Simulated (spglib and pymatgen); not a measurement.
Space group P-6m2 (No. 187); a = 4.085 Å, b = 4.085 Å, c = 3.809 Å, α = 90.00°, β = 90.00°, γ = 120.00°

```tsv
atom	site	symmetry	x	y	z
Tm	1a	-6m2	0.0000	0.0000	0.0000
P	1f	-6m2	0.6667	0.3333	0.5000
Pt	1d	-6m2	0.3333	0.6667	0.5000
```

Problem. Do the factor-group analysis of the Γ-point phonons.

Solution. Point group -6m2, 3 atoms in the primitive cell, 9 modes. Γ = 3E' + 3A2''. Acoustic: E' + A2''. IR active: 2E' + 2A2''. Raman active: 2E'. Silent: none. (Labels as in phonopy's character tables, standard setting.)

Problem. State what symmetry allows for the dielectric, piezoelectric and elastic tensors.

Solution. 
| Quantity | Result |
|---|---|
| Point group | -6m2 |
| Centre of inversion | no |
| Chiral (Sohncke) group | no |
| Spontaneous polarisation | forbidden |
| Dielectric tensor | 2 independent; non-zero ε11, ε22, ε33 |
| Piezoelectric tensor | 1 independent; non-zero d16, d21, d22 |
| Elastic tensor | 5 independent; non-zero C11, C12, C13, C22, C23, C33, C44, C55, C66 |

(Cartesian frame: a along x, b in the xy plane; Voigt indices.)

Coordinates from mp-7169 of the Materials Project (computed, not measured). By spglib and pymatgen, symprec 0.01 Å.
